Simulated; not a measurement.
# Stack of Hf2NCl2 MXene under Hf2NOS MXene, shifted by two thirds of the diagonal in a perpendicular field, part 2 of 3

Aim: how the stack of Hf2NCl2 MXene under Hf2NOS MXene, shifted by two thirds of the diagonal screens a field along its normal, and what the field does to its bands. A positive field points along +c.

Plane-wave DFT, PBEsol-D3(BJ), built-in PAW.

So far. Step 2 (Relaxing the slab): The lattice constant a goes from 3.217 to 3.278 Å.

### 3. Single point, field 0, start network

A sawtooth potential applies the field, turning back in the middle of the vacuum. With the dipole correction the typed value is the field outside the slab. The induced dipole is small, so the SCF threshold is tight.

The cell differs from the one that the last finished run ended in (c 60.650 → 31.575 Å).

Contents of input.yaml:

```yaml
crystal:
  lattice:
    - [3.2775104816, 0.0, 0.0]
    - [-1.6387552408, 2.8384073382, 0.0]
    - [0.0, 0.0, 31.5749696153]
  atoms:
    - { symbol: Cl, position: [0.3333333333, 0.6666666667, 0.2850359037] }
    - { symbol: Hf, position: [0.6666666667, 0.3333333333, 0.3410971659] }
    - { symbol: "N", position: [0.0, 0.0, 0.3771411956] }
    - { symbol: Hf, position: [0.3333333333, 0.6666666667, 0.4132969773] }
    - { symbol: Cl, position: [0.6666666667, 0.3333333333, 0.4680464888] }
    - { symbol: S, position: [0.0, 0.0, 0.5532890551] }
    - { symbol: Hf, position: [0.3333333333, 0.6666666667, 0.6034450248] }
    - { symbol: "N", position: [0.6666666667, 0.3333333333, 0.6452095892] }
    - { symbol: Hf, position: [0.0, 0.0, 0.6852021755] }
    - { symbol: O, position: [0.3333333333, 0.6666666667, 0.7149640963] }
kpoints:
  mp_grid: { grid: [18, 18, 1] }
  band_path:
    path: [[0, 0, 0], [0.5, 0, 0], [0.33333333, 0.33333333, 0], [0, 0, 0]]
    npoints: 16
hamiltonian:
  xc: pbesol
  dispersion: d3bj
scf:
  occupations: { method: fermi_dirac, width: 0.02585 }
  convergence: { dr2_threshold: 1.0e-10 }
efield:
  axis: 3
  dipole_correction: true
  ramp_position: 0.97
  ramp_width: 0.06
  amplitude: 0
output:
  dos: { projected: true, e_range: [-6, 5] }
  bader: true
  write_potential: true
  write_density: true
  volumetric_format: npy
  elf: true
```

On the command line:

```sh
dft run input.yaml --threads 4 --pin off --max-ram 12288MiB --backend cpu --events-out ev --progress --plain --runs-dir out
```

Numbers of over 12 decimals in the logs are rounded to 6 here.

What it wrote:

```text
[...]
Crystal: 10 atoms, lattice volume = 293.739 Å³
Basis set: ecut = 420 eV, 5841 PW (Γ)
Bands: 84, of which v1, the nominal top of the filled ones, is band 70 counted from 1 (69 counted from 0)
Symmetry: 6 space group operations
[...]
k-points: 37 of 324 (time reversal used)
[...]
SCF iter   1: F=—  HF=-66735.880501 eV  |F-HF|=—  |Δ(HF+E_count)|=         —  Δρ=9.35e-3  dr2=1.08e1  ethr=1.77e-3  p=0.013 e·Å  D=7.89e-3 V/Å  ΔV_dip=-0.25 eV  dr2_dipole=6.30e0  V_vac-E_F(+/−)=4.35/4.60 eV  ⟨swp⟩=8.2  Hψ=13080  notcnv=0  defer=85
efield: sawtooth ramp at fractional position 0.9700 (set: `efield.ramp_position`, or a place that a band, a saddle search or an elastic batch's reference lends), width 0.0600; the density the first Hamiltonian is built on has a dipole p = 0.013 e·Å; the dipole correction subtracts the counter field D = 7.89e-3 V/Å, which shifts the + side's vacuum level by -0.25 eV against the − side's; the planar-averaged density in the ramp window peaks in size at 7.9e-6 e/Å³
[...]
SCF iter   2: F=—  HF=-66735.747449 eV  |F-HF|=—  |Δ(HF+E_count)|=   1.33e-1  Δρ=9.44e-3  dr2=2.48e0  ethr=1.77e-3  p=-0.111 e·Å  D=-6.81e-2 V/Å  ΔV_dip=2.15 eV  dr2_dipole=1.44e0  V_vac-E_F(+/−)=4.71/2.56 eV  ⟨swp⟩=2.9  Hψ=4614  notcnv=0  defer=255
[...]
SCF iter  14: F=-66735.638549 eV  HF=-66735.638549 eV  |F-HF|=1.16e-10  |Δ(HF+E_count)|=  8.73e-11  Δρ=9.04e-8  dr2=2.64e-11  ethr=1.00e-12  p=-0.064 e·Å  D=-3.92e-2 V/Å  ΔV_dip=1.24 eV  dr2_dipole=4.77e-12  V_vac-E_F(+/−)=4.54/3.31 eV  ⟨swp⟩=15.8  Hψ=15670  notcnv=0
SCF 1 converged in 14 iterations: F = -66735.638549 eV  dr2 = 2.64e-11
[...]
NSCF: frozen V_eff on 49 k-points
efield: sawtooth ramp at fractional position 0.9700 (kept from the solve that this one continues, or follows in the run), width 0.0600; the density the first Hamiltonian is built on has a dipole p = -0.064 e·Å; the dipole correction subtracts the counter field D = -3.92e-2 V/Å, which shifts the + side's vacuum level by +1.24 eV against the − side's; the planar-averaged density in the ramp window peaks in size at 1.7e-6 e/Å³
[...]
SCF converged after 14 iterations
Free energy (F): -66735.638549 eV
[...]
Internal energy: -66735.629546 eV  (E = F + TS)
E sigma→0 (E₀):  -66735.634047 eV
Entropy (-TS):   -0.009003 eV (-0.900 meV/atom)
Fermi energy:    6.617079 eV
Dipole field:    D = -0.039235 V/Å  (p = -0.063690 e·Å, saw-weighted, corrected)
Work function:   Φ+ = 4.5441 eV   Φ− = 3.3052 eV
Levels:          The Fermi level and band energies are counted from a zero that moves with the ramp; work functions are not
[...]
--- Band table (eV; the first three rows and the last of 37) ---
  k-point 0: bands = [... 66 lower, 5.4741, 5.4741, 6.0077, 6.0077, 6.6397, 7.2770, 7.2770, 7.3250, ... 10 higher]
  k-point 1: bands = [... 66 lower, 5.2387, 5.3841, 5.8478, 6.0897, 6.6627, 7.1700, 7.4141, 7.4879, ... 10 higher]
  k-point 2: bands = [... 66 lower, 4.8184, 5.1947, 5.4780, 6.3224, 6.7199, 6.9253, 7.7315, 7.7461, ... 10 higher]
  k-point 36: bands = [... 66 lower, 2.9357, 3.3234, 6.5034, 6.5706, 6.6105, 7.8289, 8.1750, 8.8017, ... 10 higher]
--- Bader charges: 10 sites ---
  site symbol  charge [e]  shift [e]
     0     Cl     -0.6971     0.0000
     1     Hf      1.6676     0.0023
     2      N     -1.9374     0.0045
     3     Hf      1.7016     0.0023
     4     Cl     -0.6664     0.0001
     5      S     -1.0260     0.0002
     6     Hf      1.8541     0.0007
     7      N     -1.8802     0.0014
     8     Hf      2.2821     0.0038
     9      O     -1.2984     0.0029
  estimated error of the sums over rays = 6.6e-4 e
```

Run time: 27 s. Hardware: 4 threads of AMD EPYC 9R45 (Zen 5), shared host; peak memory 1.5 GiB; 1.8 min of CPU time.

In the SCF lines HF is the Harris–Foulkes energy and dr2 the Hartree energy of the density residual, in eV; the loop may stop once dr2 is under the threshold and the program's other checks hold. Hψ counts applications of the Hamiltonian.

Numbers from this step:

* energy at zero smearing: -66735.6340 eV
* work function, upper face: 4.544 eV
* work function, lower face: 3.305 eV
* dipole along the normal: -0.06369 e·Å
* step between the vacuum levels: 1.239 eV

Running mean over a fixed 2.8 Å (it still follows the layers) of the planar mean; the ramp of the sawtooth is left out. Table of electron's electrostatic potential energy less the Fermi level by z:

```tsv
z (Å)	electron's electrostatic potential energy less the Fermi level (eV)
4	3.31
5	3.30
6	3.28
7	2.66
8	-1.53
9	-5.52
10	-10.2
11	-11.0
12	-12.4
13	-10.8
14	-9.70
15	-4.21
16	-2.16
17	-2.50
18	-7.85
19	-9.55
20	-10.4
21	-10.9
22	-9.23
23	-3.75
24	2.51
25	4.48
26	4.54
27	4.54
28	4.54
```

The density of states has structure finer than the step of the table below, so its rows give means over 0.25 eV, whole bins alone (the curve runs from -6 to 1.99 eV). Peaks (eV: height): -5.860: 17.1, -5.750: 23.3, -5.670: 18.0, -5.590: 11.7, -5.310: 14.7, -4.460: 17.0, 1.530: 15.5.

The density of states by energy, zero at the Fermi level; means over each step:

```tsv
energy (eV)	density of states (states/eV a cell)
-5.75	13.2
-5.50	8.44
-5.25	9.87
-5.00	4.85
-4.75	6.93
-4.50	8.63
-4.25	6.82
-4.00	3.00
-3.75	1.80
-3.50	1.56
-3.25	2.91
-3.00	3.04
-2.75	3.71
-2.50	2.01
-2.25	2.78
-2.00	3.20
-1.75	2.62
-1.50	1.43
-1.25	0.873
-1.00	1.10
-0.75	1.25
-0.50	3.03
-0.25	2.27
0.00	2.48
0.25	2.84
0.50	2.27
0.75	2.49
1.00	2.93
1.25	3.35
1.50	5.82
1.75	6.05
```

Projected DOS per atom over height of the atomic layer and energy from the Fermi level. Layers: Cl Hf N Hf Cl S Hf N Hf O from below.

Values in states/eV, 22 rows by 10 columns, each cell a mean:
```
0.15 1.36 0.36 1.33 0.16 0.09 0.63 0.23 1.05 0.12
0.14 1.21 0.42 1.22 0.14 0.10 0.48 0.12 0.53 0.07
0.07 0.65 0.26 0.62 0.06 0.14 0.58 0.13 0.50 0.08
0.07 0.53 0.09 0.44 0.06 0.13 0.48 0.09 0.41 0.07
0.07 0.54 0.06 0.44 0.06 0.15 0.50 0.08 0.47 0.08
0.07 0.55 0.05 0.49 0.06 0.14 0.45 0.07 0.35 0.08
0.07 0.79 0.04 0.75 0.08 0.18 0.48 0.06 0.29 0.11
0.03 0.27 0.02 0.26 0.03 0.15 0.38 0.04 0.19 0.10
0.02 0.20 0.03 0.18 0.02 0.12 0.19 0.03 0.08 0.06
0.04 0.32 0.04 0.29 0.04 0.36 0.14 0.05 0.02 0.01
0.08 0.54 0.07 0.49 0.09 0.91 0.32 0.09 0.03 0.02
0.05 0.41 0.04 0.38 0.08 1.39 0.37 0.15 0.03 0.04
0.04 0.31 0.02 0.31 0.06 1.05 0.24 0.19 0.03 0.08
0.03 0.24 0.02 0.27 0.06 1.75 0.33 0.44 0.08 0.22
0.02 0.21 0.01 0.23 0.03 1.34 0.39 0.23 0.05 0.17
0.00 0.01 0.01 0.02 0.04 0.88 0.35 0.19 0.05 0.20
0.04 0.01 0.02 0.02 0.09 0.71 0.55 0.92 0.15 1.19
0.20 0.03 0.10 0.05 0.44 1.16 0.95 1.73 0.46 2.42
0.78 0.11 0.27 0.15 1.16 0.87 0.56 0.70 0.31 1.64
1.19 0.20 0.39 0.22 1.41 0.34 0.43 0.93 0.37 0.80
1.87 0.39 1.13 0.38 1.80 0.23 0.44 1.29 0.66 1.13
1.84 0.74 2.93 0.81 1.69 0.20 0.28 0.85 0.93 1.94
```
Columns: height of the atomic layer (Å) from 9 to 22.6 (not evenly spaced); rows upwards: energy from the Fermi level (eV) from -5.96 to 1.96.

The electronic bands at the labelled points (eV, zero at the Fermi level):

```tsv
point	band 67	band 68	band 69	band 70	band 71	band 72	band 73	band 74
Γ	-1.14	-1.14	-0.61	-0.61	0.02	0.66	0.66	0.71
halfway	-2.65	-2.25	-1.80	-0.51	0.39	0.77	1.59	1.68
M	-3.32	-2.86	-2.00	-1.13	1.17	1.87	2.41	2.68
halfway	-3.44	-2.83	-2.13	-0.05	1.16	1.27	2.09	2.33
K	-3.68	-3.29	-0.11	-0.05	-0.01	1.21	1.56	2.18
halfway	-2.99	-2.29	-1.75	-0.67	0.44	0.63	1.65	1.94
Γ	-1.14	-1.14	-0.61	-0.61	0.02	0.66	0.66	0.71
```

Electrostatic potential energy in the ca plane at fractional y = 0.667, with atoms of Cl and Hf and O within 0.2 Å of it. With pseudopotentials it is smooth inside the atoms' cores, unlike the true potential.

Values in eV, 5 rows by 16 columns, each cell a mean:
```
  9   6  -6  -3   4   4   2   6   9   2   5   5   4  -8  -1   9
  6   3  -2   0   0  -3   4   7  10   5   1  -3   4  -3   2   9
-14 -23   4   4 -19 -28   2   9  11   8 -18 -28   2   5 -19   4
-20 -29   5   5 -23 -31   1  10  11   8 -22 -31   0   6 -29  -1
  1  -5   1   3  -7 -13   4   8  10   7  -6 -13   4   1  -1   9
```
Columns run along c (16.0 Å, from fractional 0.26 to 0.76 of the cell; values clipped at the 3rd and 97th percentile), rows up along a (3.3 Å). Atoms in or near the plane, at fractional coordinates: Cl at (0.29, 0.33), Hf at (0.41, 0.33), Hf at (0.60, 0.33), O at (0.71, 0.33).

ELF in the ca plane at fractional y = 0.667, with atoms of Cl and Hf and O within 0.2 Å of it. It is the smooth field of the valence electrons, not physical close to the nuclei.

Ten even steps from '0' (0.00) to '9' (0.88), each cell a mean:
```
00000000000000000122321232246421147887303788
00000000000000000001111232246531247898303789
00000000000000001356652122244311136886202688
00000000000000025899985211232255413553101356
00000000000000147999898422322689831111000122
00000000000000258996488523423899951000000011
00000000000000148997688423322799951100000011
00000000000000136999997212332478621332000244
00000000000000013688873111233223114775202577
```
Columns run along c (16.0 Å, from fractional 0.06 to 0.57 of the cell), rows up along a (3.3 Å). Atoms in or near the plane, at fractional coordinates: Cl at (0.29, 0.33), Hf at (0.41, 0.33).

Valence density in the ca plane at fractional y = 0.667, with atoms of Cl and Hf and O within 0.2 Å of it. It is the smooth field of the valence electrons, not physical close to the nuclei.

Ten steps, logarithmic in the rise over the least value, from '0' (0 e/Å³) to '9' (29 e/Å³), each cell a mean:
```
22111111221000112211111122222100000000000000
22111111221000112211111122232100000000000000
11111111211000112111111111122110000000000000
11245311110000011123442111111222100000000000
12578631000000000136885210012454200000000000
12699841000000000148996310013566300000000000
12689741000000000147996210013565200000000000
11366521100000001125664111112343100000000000
11222211111000011112221111111111000000000000
```
Columns run along c (16.0 Å, from fractional 0.37 to 0.88 of the cell), rows up along a (3.3 Å). Atoms in or near the plane, at fractional coordinates: Hf at (0.41, 0.33), Hf at (0.60, 0.33), O at (0.71, 0.33).

The work function of the upper face is 4.54 eV.

### 4. Single point, field 0.05 V/Å

Edit input.yaml of step 3 so:

```diff
@@ -32,6 +32,4 @@
   ramp_width: 0.06
-  amplitude: 0
+  amplitude: 0.05
 output:
-  dos: { projected: true, e_range: [-6, 5] }
-  bader: true
   write_potential: true
@@ -39,2 +37 @@
   volumetric_format: npy
-  elf: true
```

What it wrote:

```text
[...]
Crystal: 10 atoms, lattice volume = 293.739 Å³
Basis set: ecut = 420 eV, 5841 PW (Γ)
Bands: 84, of which v1, the nominal top of the filled ones, is band 70 counted from 1 (69 counted from 0)
Symmetry: 6 space group operations
[...]
k-points: 37 of 324 (time reversal used)
[...]
k-point 0: bands = [... 66 lower, 5.4708, 5.4708, 6.0049, 6.0049, 6.6350, 7.2753, 7.2753, 7.3225, ... 10 higher]
  k-point 1: bands = [... 66 lower, 5.2354, 5.3808, 5.8448, 6.0868, 6.6581, 7.1681, 7.4124, 7.4856, ... 10 higher]
  k-point 2: bands = [... 66 lower, 4.8153, 5.1913, 5.4748, 6.3195, 6.7156, 6.9232, 7.7299, 7.7431, ... 10 higher]
  k-point 36: bands = [... 66 lower, 2.9332, 3.3197, 6.4993, 6.5679, 6.6058, 7.8283, 8.1745, 8.8002, ... 10 higher]
[key lines of the parts left out:]
SCF converged after 17 iterations
Free energy (F): -66735.636317 eV
Fermi energy:    6.614135 eV
Dipole field:    D = -0.015773 V/Å  (p = -0.025604 e·Å, saw-weighted, corrected)
```

Elapsed: 19 s, on 4 threads; peak memory 1.5 GiB; 74 s of CPU time.

The dipole is -0.0256 e·Å, 0.0381 e·Å from its value without field.

### 5. Atoms held, field -0.05 V/Å

Edit input.yaml of step 4 so:

```diff
@@ -32,3 +32,3 @@
   ramp_width: 0.06
-  amplitude: 0.05
+  amplitude: -0.05
 output:
```

What it wrote:

```text
[...]
Crystal: 10 atoms, lattice volume = 293.739 Å³
Basis set: ecut = 420 eV, 5841 PW (Γ)
Bands: 84, of which v1, the nominal top of the filled ones, is band 70 counted from 1 (69 counted from 0)
Symmetry: 6 space group operations
[...]
k-points: 37 of 324 (time reversal used)
[...]
k-point 0: bands = [... 66 lower, 5.4772, 5.4772, 6.0105, 6.0105, 6.6443, 7.2786, 7.2786, 7.3274, ... 10 higher]
  k-point 1: bands = [... 66 lower, 5.2417, 5.3873, 5.8507, 6.0924, 6.6672, 7.1717, 7.4156, 7.4901, ... 10 higher]
  k-point 2: bands = [... 66 lower, 4.8213, 5.1980, 5.4811, 6.3252, 6.7240, 6.9273, 7.7329, 7.7489, ... 10 higher]
  k-point 36: bands = [... 66 lower, 2.9380, 3.3270, 6.5074, 6.5731, 6.6152, 7.8294, 8.1752, 8.8031, ... 10 higher]
[key lines of the parts left out:]
SCF converged after 16 iterations
Free energy (F): -66735.642685 eV
Fermi energy:    6.619893 eV
Dipole field:    D = -0.062686 V/Å  (p = -0.101759 e·Å, saw-weighted, corrected)
```

It took 18 s on 4 threads; peak memory 1.4 GiB; 71 s of CPU time.

The dipole is -0.102 e·Å, -0.0381 e·Å from its value without field.

### 6. Single point, field 0.1 V/Å

Edit input.yaml of step 5 so:

```diff
@@ -30,5 +30,5 @@
   dipole_correction: true
-  ramp_position: 0.97
-  ramp_width: 0.06
-  amplitude: -0.05
+  ramp_position: 0.9528
+  ramp_width: 0.0877
+  amplitude: 0.1
 output:
```

What it wrote:

```text
[...]
Crystal: 10 atoms, lattice volume = 293.739 Å³
Basis set: ecut = 420 eV, 5841 PW (Γ)
Bands: 84, of which v1, the nominal top of the filled ones, is band 70 counted from 1 (69 counted from 0)
Symmetry: 6 space group operations
[...]
k-points: 37 of 324 (time reversal used)
[...]
k-point 0: bands = [... 66 lower, 5.4772, 5.4772, 6.0117, 6.0117, 6.6399, 7.2831, 7.2831, 7.3295, ... 10 higher]
  k-point 1: bands = [... 66 lower, 5.2417, 5.3871, 5.8514, 6.0936, 6.6630, 7.1758, 7.4203, 7.4929, ... 10 higher]
  k-point 2: bands = [... 66 lower, 4.8218, 5.1974, 5.4813, 6.3262, 6.7208, 6.9307, 7.7379, 7.7496, ... 10 higher]
  k-point 36: bands = [... 66 lower, 2.9404, 3.3255, 6.5049, 6.5749, 6.6107, 7.8372, 8.1837, 8.8082, ... 10 higher]
[key lines of the parts left out:]
SCF converged after 17 iterations
Free energy (F): -66735.635989 eV
Fermi energy:    6.620816 eV
Dipole field:    D = 0.007687 V/Å  (p = 0.012478 e·Å, saw-weighted, corrected)
```

It took 19 s on 4 threads; peak memory 1.5 GiB.

The dipole is 0.0125 e·Å, 0.0762 e·Å from its value without field.

### 7. Atoms held, field 0.2 V/Å

Edit input.yaml of step 6 so:

```diff
@@ -32,3 +32,3 @@
   ramp_width: 0.0877
-  amplitude: 0.1
+  amplitude: 0.2
 output:
```

What it wrote:

```text
[...]
Crystal: 10 atoms, lattice volume = 293.739 Å³
Basis set: ecut = 420 eV, 5841 PW (Γ)
Bands: 84, of which v1, the nominal top of the filled ones, is band 70 counted from 1 (69 counted from 0)
Symmetry: 6 space group operations
[...]
k-points: 37 of 324 (time reversal used)
[...]
k-point 0: bands = [... 66 lower, 5.4754, 5.4754, 6.0111, 6.0111, 6.6352, 7.2844, 7.2844, 7.3291, ... 10 higher]
  k-point 1: bands = [... 66 lower, 5.2400, 5.3852, 5.8505, 6.0929, 6.6585, 7.1767, 7.4217, 7.4931, ... 10 higher]
  k-point 2: bands = [... 66 lower, 4.8204, 5.1952, 5.4799, 6.3254, 6.7170, 6.9312, 7.7395, 7.7478, ... 10 higher]
  k-point 36: bands = [... 66 lower, 2.9404, 3.3227, 6.5018, 6.5746, 6.6062, 7.8405, 8.1876, 8.8098, ... 10 higher]
[key lines of the parts left out:]
SCF converged after 16 iterations
Free energy (F): -66735.641048 eV
Fermi energy:    6.619815 eV
Dipole field:    D = 0.054645 V/Å  (p = 0.088706 e·Å, saw-weighted, corrected)
```

Elapsed: 19 s, on 4 threads; peak memory 1.5 GiB; 73 s of CPU time.

The dipole is 0.0887 e·Å, 0.152 e·Å from its value without field.

### 8. Atoms held, field 0.3 V/Å

Edit input.yaml of step 7 so:

```diff
@@ -30,6 +30,8 @@
   dipole_correction: true
-  ramp_position: 0.9528
-  ramp_width: 0.0877
-  amplitude: 0.2
+  ramp_position: 0.9505
+  ramp_width: 0.0923
+  amplitude: 0.3
 output:
+  dos: { projected: true, e_range: [-6, 5] }
+  bader: true
   write_potential: true
@@ -37 +39,2 @@
   volumetric_format: npy
+  elf: true
```

What it wrote:

```text
[...]
Crystal: 10 atoms, lattice volume = 293.739 Å³
Basis set: ecut = 420 eV, 5841 PW (Γ)
Bands: 84, of which v1, the nominal top of the filled ones, is band 70 counted from 1 (69 counted from 0)
Symmetry: 6 space group operations
[...]
k-points: 37 of 324 (time reversal used)
[...]
--- Bader charges: 10 sites ---
  site symbol  charge [e]  shift [e]
     0     Cl     -0.7068     0.0000
     1     Hf      1.6612     0.0023
     2      N     -1.9371     0.0045
     3     Hf      1.7019     0.0023
     4     Cl     -0.6666     0.0001
     5      S     -1.0256     0.0002
     6     Hf      1.8545     0.0007
     7      N     -1.8795     0.0014
     8     Hf      2.2880     0.0038
     9      O     -1.2899     0.0029
  estimated error of the sums over rays = 7.5e-4 e
[key lines of the parts left out:]
SCF converged after 18 iterations
Free energy (F): -66735.653733 eV
Fermi energy:    6.618155 eV
Dipole field:    D = 0.101644 V/Å  (p = 0.164999 e·Å, saw-weighted, corrected)
```

It took 30 s on 4 threads; peak memory 1.5 GiB; 2 min of CPU time.

The dipole is 0.165 e·Å, 0.229 e·Å from its value without field.

### 9. Response, atoms held

This step: plane-wave DFT, PBEsol-D3(BJ), built-in PAW; response to a field along the normal, atoms held.

The dipoles give the slope, and the difference of two potentials shows where the field is screened.

Numbers from this step:

```
equivalent conductor thickness p/(ε₀AE) : 14.81 Å
distance between the outer atoms        : 13.57 Å
```

Table of dipole of the cell by applied field:

```tsv
applied field (V/Å)	dipole of the cell (e·Å)
-0.050	-0.102
0.000	-0.0637
0.050	-0.0256
0.100	0.0125
0.200	0.0887
0.300	0.165
```

Local field over the applied field, running mean. From the potentials at -0.05 and 0.05 V/Å; running mean over 2.5 Å. Local field over applied field against z:

```tsv
z (Å)	local field over applied field
5	0.998
6	0.982
7	0.861
8	0.543
9	0.241
10	0.101
11	0.0558
12	0.00112
13	-0.00486
14	-0.00279
15	-0.00887
16	-0.0106
17	-0.00674
18	-3.8e-4
19	-8.8e-4
20	0.0189
21	0.0532
22	0.170
23	0.452
24	0.782
25	0.966
26	0.997
27	1.000
```

The induced electron density oscillates, so the rows of the table below give means over windows of 1 Å about each position, cut where the curve ends. Its maxima inside the range that stand out by 2 % of the span (Å: e/Å³ per V/Å): 8.2: 0.0038, 10.7: 0.00144, 11.8: 2.2e-4, 13.2: 1.3e-4, 15.3: 1.0e-4, 19.7: 1.7e-4, 21.5: 1.9e-4, 22.7: -0.00151. Its minima: 9.8: -9.9e-4, 11.4: 1.0e-5, 12.4: -2.4e-4, 14.2: -5.7e-5, 16.7: -1.3e-4, 20.9: -6.1e-4, 22.4: -0.00203, 23.2: -0.00359.

Electrons, planar mean, per unit field. Table of induced electron density by z; means over each step:

```tsv
z (Å)	induced electron density (e/Å³ per V/Å)
5	1.0e-5
6	9.6e-5
7	8.4e-4
8	0.00313
9	9.5e-4
10	-1.8e-4
11	6.8e-4
12	2.2e-5
13	3.0e-6
14	-1.8e-5
15	6.7e-5
16	-3.7e-6
17	-7.1e-5
18	-2.8e-6
19	-2.6e-6
20	-1.4e-4
21	-3.0e-4
22	-7.1e-4
23	-0.00265
24	-0.00152
25	-1.8e-4
26	-1.6e-5
27	-1.4e-6
```

By hand: between -0.05 and 0.05 V/Å the dipole changes by 0.07615 e·Å, a slope of 0.7615 e·Å²/V. A perfect conductor of thickness t has p = ε₀AEt, so t = 180.95 × 0.7615 / 9.303 = 14.81 Å (e/ε₀ = 180.95 V·Å, A in Å²).

The induced dipole is that of a conductor 14.81 Å thick.

(Part 2 of 3 ends here.)

[Logs are printed without paths, hosts, clocks, repeated set-up lines and the standing remarks that a program may print on its own settings, such as how far it seeks lower states.]

[Hosts, paths, dates, database ids (printed as entryN), source tags and the programs' standing remarks are cut or masked in the printed files.]

[Maps of the electrostatic potential energy from the program leave out the sawtooth potential of an applied field or a dipole correction, so their vacuum need not be flat; planar profiles and work functions include it.]

[The density of states shown here was stored with 400 of the rows of the run's finer table, so its peaks can read low, often by over a quarter, or be missed, and its means over a window can be off by a tenth or more.]
